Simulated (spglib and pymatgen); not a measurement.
```cif
data_Ce4In16Pd4
_chemical_formula_sum 'Ce4 In16 Pd4'
_space_group_name_H-M_alt 'Cmcm'
_space_group_IT_number 63
_space_group_name_Hall '-C 2c 2'
_cell_length_a 4.61727
_cell_length_b 17.11978
_cell_length_c 7.34652
_cell_angle_alpha 90.000
_cell_angle_beta 90.000
_cell_angle_gamma 90.000
loop_
_atom_site_label
_atom_site_type_symbol
_atom_site_symmetry_multiplicity
_atom_site_Wyckoff_symbol
_atom_site_fract_x
_atom_site_fract_y
_atom_site_fract_z
_atom_site_occupancy
Ce1 Ce 4 c 0.00000 0.38230 0.25000 1
In1 In 4 a 0.00000 0.00000 0.00000 1
In2 In 8 f 0.00000 0.18264 0.04643 1
In3 In 4 c 0.00000 0.56807 0.25000 1
Pd1 Pd 4 c 0.00000 0.72448 0.25000 1
```

Task: Compute the powder pattern for Mo Kα radiation (λ = 0.71073 Å).

Result: Simulated powder pattern, Mo Kα, λ = 0.71073 Å (kinematic, ideal powder, no thermal factors, no anomalous dispersion; the 30 strongest lines at most, above 1 %, up to 2θ = 45°):

```
2θ (°)  I/Imax (%)             hkl
------  ----------  --------------
14.40          100           (112)
14.65          6.5           (042)
14.85           45           (150)
15.36           25           (061)
15.86           35           (151)
15.91           12           (132)
17.71           42           (200)
18.15           35           (062)
18.58          9.7           (152)
18.93          7.1           (170)
19.06           14           (113)
19.25          5.4           (043)
22.31           14           (004)
23.52           15           (261)
25.34          8.6           (173)
25.46           26           (262)
26.91          8.7           (154)
27.89           11        (1 11 0)
28.63           13           (204)
28.81          5.1           (193)
29.10           14           (312)
29.33          6.6           (350)
29.87          5.6           (351)
31.57          5.1           (065)
31.83          7.7           (155)
36.00          7.6  (1 11 4)+(373)
36.43          6.4           (265)
38.15          6.3        (2 12 3)
40.47          6.1  (462)+(0 16 2)
43.91          5.2        (1 17 2)
```

The structure is the DFT-relaxed one (GGA, GGA+U or r2SCAN) of Materials Project entry mp-642458. Analysis: spglib and pymatgen, 0.01 Å.
